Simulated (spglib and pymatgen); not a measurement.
Space group P6₃mc (No. 186); a = 6.400 Å, b = 6.400 Å, c = 10.421 Å, α = 90.00°, β = 90.00°, γ = 120.00°

```json
[
 {"atom": "Ba", "site": "2b", "symmetry": "3m.", "x": "0.6667", "y": "0.3333", "z": "0.4835"},
 {"atom": "Y", "site": "2b", "symmetry": "3m.", "x": "0.3333", "y": "0.6667", "z": "0.3798"},
 {"atom": "Co", "site": "2a", "symmetry": "3m.", "x": "0.0000", "y": "0.0000", "z": "0.4464"},
 {"atom": "Co", "site": "6c", "symmetry": ".m.", "x": "0.3383", "y": "0.1691", "z": "0.1905"},
 {"atom": "O", "site": "6c", "symmetry": ".m.", "x": "0.5085", "y": "0.0170", "z": "0.2620"},
 {"atom": "O", "site": "6c", "symmetry": ".m.", "x": "0.3343", "y": "0.1672", "z": "0.0063"},
 {"atom": "O", "site": "2a", "symmetry": "3m.", "x": "0.0000", "y": "0.0000", "z": "0.2480"}
]
```

**Question.** Which reflections appear in the electron diffraction pattern down [011]?

**Answer.** one of each Friedel pair, out to 0.73 1/Å (kinematic intensities, thin crystal, no double diffraction; above 0.5 % of the strongest):

```
hkl     g (1/Å)  d (Å)  I (%)
------  -------  -----  -----
100       0.180  5.543    1.2
1 -1 1    0.204  4.894    0.8
0 1 -1    0.204  4.894    0.8
200       0.361  2.771    8.0
1 -2 2    0.367  2.727    100
2 -2 2    0.409  2.447     11
0 2 -2    0.409  2.447     11
3 -2 2    0.514  1.944    2.2
1 2 -2    0.514  1.944    2.2
300       0.541  1.848     21
2 -3 3    0.557  1.794     20
1 -3 3    0.557  1.794     20
4 -3 3    0.711  1.406     12
1 3 -3    0.711  1.406     12
400       0.722  1.386    1.8
2 -4 4    0.733  1.363     47
```

Coordinates from mp-19151 of the Materials Project (computed, not measured). Worked out with spglib and pymatgen to 0.01 Å.
